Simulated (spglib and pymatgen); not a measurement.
**MnCO3: one structure**

```
CELL_PARAMETERS angstrom
      3.85138     0.00000     0.00000
      0.00976     4.86729     0.00000
      1.73096     0.04646     5.95327
ATOMIC_POSITIONS crystal
  Mn 0.50810 0.81335 0.24985
  Mn 0.49190 0.18665 0.75015
  C  0.00100 0.31220 0.24990
  C  0.99900 0.68780 0.75010
  O  0.00820 0.57910 0.24880
  O  0.99180 0.42090 0.75120
  O  0.25970 0.17390 0.11590
  O  0.74030 0.82610 0.88410
  O  0.26630 0.81940 0.61560
  O  0.73370 0.18060 0.38440
```

Problem. Give the reciprocal lattice vectors (with 2π) and the volume of the Brillouin zone.

Solution. rows in 1/Å:
```
 1.6314  -0.0033  -0.4743
 0.0000   1.2909  -0.0101
 0.0000   0.0000   1.0554
```

Zone volume 2.223 Å⁻³.

Problem. How many irreducible k-points remain of a Γ-centred 6×6×4 mesh, with time reversal?

Solution. 76 of 144.

Structure: Materials Project mp-1078473, relaxed with DFT. Worked out with spglib and pymatgen to 0.01 Å.
